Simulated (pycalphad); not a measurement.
Source of the numbers: pycalphad with the COST 507 light-alloy database (1999); pressure 1 atm. The database dates from 1999; later assessments differ in places, in temperatures and in the compounds included. Kinetics are ignored, which matters at the lower temperatures.

Molar enthalpy of Al-1.391Li (wt.%) in equilibrium (SER reference):

| T (K) | H (kJ/mol) | phases |
|---|---|---|
| 1100 | 32.73 | liquid |
| 1060 | 31.46 | liquid |
| 1020 | 30.20 | liquid |
| 980 | 28.93 | liquid |
| 940 | 27.67 | liquid |
| 900 | 15.81 | fcc |
| 860 | 14.51 | fcc |
| 820 | 13.25 | fcc |
| 780 | 12.02 | fcc |
| 740 | 10.82 | fcc |
| 700 | 9.64 | fcc |
| 660 | 8.47 | fcc |
| 620 | 7.33 | fcc |
| 580 | 6.12 | fcc + ALLI |
| 540 | 4.81 | fcc + ALLI |
| 500 | 3.54 | fcc + ALLI |
| 460 | 2.32 | fcc + ALLI |
| 420 | 1.15 | fcc + ALLI |
| 380 | 0.03 | fcc + ALLI |

Cooling from 940 K to 900 K, across the freezing range, releases 11.9 kJ/mol, or 457 J/g. The slope is 32 J/(mol K) in the liquid and 32 J/(mol K) just below the solidus, where it includes any heat of precipitation. Liquidus 932 K, solidus 931 K. Changes were sought between steps of 40 K, so a narrower field can be missed.

Database names, with the compositions (at.%) that they take in these runs: ALLI: Al 52 Li 47.
